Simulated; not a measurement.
Space group F-43m (No. 216); a = 4.6124 Å, b = 4.6124 Å, c = 4.6124 Å, α = 90.00°, β = 90.00°, γ = 90.00°

| atom | site | symmetry | x | y | z |
|---|---|---|---|---|---|
| O | 4d | -43m | 0.7500 | 0.7500 | 0.7500 |
| Mg | 4a | -43m | 0.0000 | 0.0000 | 0.0000 |

Q: Describe the stacking of atomic layers parallel to (211) and the surface mesh of an ideal cut.

A: Surface mesh 3.261 Å × 7.989 Å, angle 90.0°, area 26.06 Å². The stacking repeats (up to a lateral shift) every 0.942 Å. Layers (atoms within 0.1 Å grouped), per mesh:

```tsv
layer	height (Å)	atoms	formal charge	gap to next (Å)
1	0.00	O Mg	0	0.94
```

With formal charges Mg +2, O -2: every layer is neutral, Tasker type I (non-polar).

Cell and atoms are relaxed ones (PBE, not spin-polarised, no dispersion term). This is a model phase: the elements were set into a structure type, and it need not exist. Worked out with spglib and pymatgen to 0.01 Å.
